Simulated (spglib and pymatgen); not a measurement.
An unreduced description of a crystal follows.

```
CELL_PARAMETERS angstrom
      2.02514    -2.08783    12.20158
      4.05028    -4.17566     0.00000
      2.02514     2.08783   -12.20158
ATOMIC_POSITIONS crystal
  Ce 0.60565 0.18437 0.26262
  Ce 0.81693 0.82873 0.76262
  Ce 0.02821 0.47309 0.26262
  Rh 0.51517 0.72961 0.26262
  Rh 0.31661 0.57889 0.76262
  Rh 0.31725 0.07857 0.76262
  Rh 0.11869 0.92785 0.26262
  Si 0.91993 0.02723 0.26262
  Si 0.72023 0.37708 0.76262
  Si 0.71393 0.63023 0.26262
  Si 0.91363 0.28038 0.76262
```

### Question
Determine the space group and list the independent atoms.

### Answer
Orthorhombic, point group mmm, Pearson symbol oI22; the primitive cell holds 11 atoms. Sites, in one of the equivalent choices of origin:

Space group Immm (No. 71); a = 4.050 Å, b = 4.176 Å, c = 24.403 Å, α = β = γ = 90.00°

| atom | site | symmetry | x | y | z |
|---|---|---|---|---|---|
| Ce | 2d | mmm | 0.0000 | 0.5000 | 0.0000 |
| Ce | 4i | mm2 | 0.0000 | 0.0000 | 0.1444 |
| Si | 4i | mm2 | 0.0000 | 0.0000 | 0.3015 |
| Si | 4j | mm2 | 0.5000 | 0.0000 | 0.0484 |
| Rh | 4i | mm2 | 0.0000 | 0.0000 | 0.4009 |
| Rh | 4j | mm2 | 0.0000 | 0.5000 | 0.2498 |

Coordinates from mp-1102698 of the Materials Project (computed, not measured). (spglib and pymatgen; tolerance 0.01 Å.)
